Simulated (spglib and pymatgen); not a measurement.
Space group C2/m (No. 12); a = 15.5194 Å, b = 4.2420 Å, c = 7.0592 Å, α = γ = 90.00°, β = 108.72°

```csv
atom,site,symmetry,x,y,z
Dy,4i,m,0.3443,0.0000,0.0620
Dy,4i,m,0.0918,0.5000,0.3910
In,2a,2/m,0.0000,0.0000,0.0000
Ni,4i,m,0.2166,0.0000,0.6439
Ge,4i,m,0.0654,0.0000,0.6623
Ge,4i,m,0.2042,0.0000,0.2726
```

### Question
Decompose the zone-centre vibrations into irreducible representations and say which are IR or Raman active.

### Answer
Point group 2/m, 11 atoms in the primitive cell, 33 modes. Γ = 10Ag + 5Bg + 6Au + 12Bu. Acoustic: Au + 2Bu. IR active: 5Au + 10Bu. Raman active: 10Ag + 5Bg. Silent: none. (Labels as in phonopy's character tables, standard setting.)

Structure: Materials Project mp-20748, relaxed with DFT. (spglib and pymatgen; tolerance 0.01 Å.)
